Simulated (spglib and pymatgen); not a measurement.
LaCoC2: one structure

```yaml
crystal:
  lattice:
    - [2.72884, -2.73067, 0.00000]
    - [2.72884, 2.73067, 0.00000]
    - [-1.59054, 0.00000, 7.23541]
  atoms:
    - { symbol: La, position: [0.07361, 0.92381, 0.50229] }
    - { symbol: La, position: [0.92381, 0.07361, 0.00229] }
    - { symbol: Co, position: [0.62900, 0.48468, 0.69523] }
    - { symbol: Co, position: [0.48468, 0.62900, 0.19523] }
    - { symbol: C, position: [0.15152, 0.50834, 0.77372] }
    - { symbol: C, position: [0.50834, 0.15152, 0.27372] }
    - { symbol: C, position: [0.40507, 0.55797, 0.92576] }
    - { symbol: C, position: [0.55797, 0.40507, 0.42576] }
```

Question: Give the reciprocal lattice vectors (with 2π) and the volume of the Brillouin zone.

Answer: rows in 1/Å:
```
 1.1513  -1.1505   0.2531
 1.1513   1.1505   0.2531
 0.0000   0.0000   0.8684
```

Zone volume 2.300 Å⁻³.

Question: How many irreducible k-points remain of a Γ-centred 6×6×3 mesh, with time reversal?

Answer: 34 of 108.

Structure: Materials Project mp-1078624, relaxed with DFT. Analysis: spglib and pymatgen, 0.01 Å.
